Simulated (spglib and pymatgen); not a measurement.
## Tb$_{2}$Pr: one structure

The cell below is in an arbitrary setting: basis, origin, orientation and order of atoms are not standard.

```
Tb2Pr
1.0
    0.00000    -4.22251    -8.72328
   -1.82840     1.05563     8.72328
   -3.65680     2.11125    -8.72328
Pr Tb
2 4
Direct
  0.82707   0.55882   0.20878
  0.32707   0.55882   0.70878
  0.32707   0.66779   0.15429
  0.82707   0.66779   0.65429
  0.32707   0.11934   0.92852
  0.82707   0.11934   0.42852
```

What is the symmetry of this crystal? Give space group, standard cell and sites.

Trigonal, point group 3m, Pearson symbol hR3; the primitive cell holds 3 atoms. Sites, in one of the equivalent choices of origin:

Space group R3m, hexagonal axes (No. 160); a = b = 3.657 Å, c = 26.170 Å, α = β = 90.00°, γ = 120.00°

```
atom  site  symmetry       x       y       z
----  ----  --------  ------  ------  ------
Tb      3a        3m  0.0000  0.0000  0.2238
Tb      3a        3m  0.0000  0.0000  0.9980
Pr      3a        3m  0.0000  0.0000  0.7782
```

Coordinates from mp-1217681 of the Materials Project (computed, not measured). By spglib and pymatgen, symprec 0.01 Å.
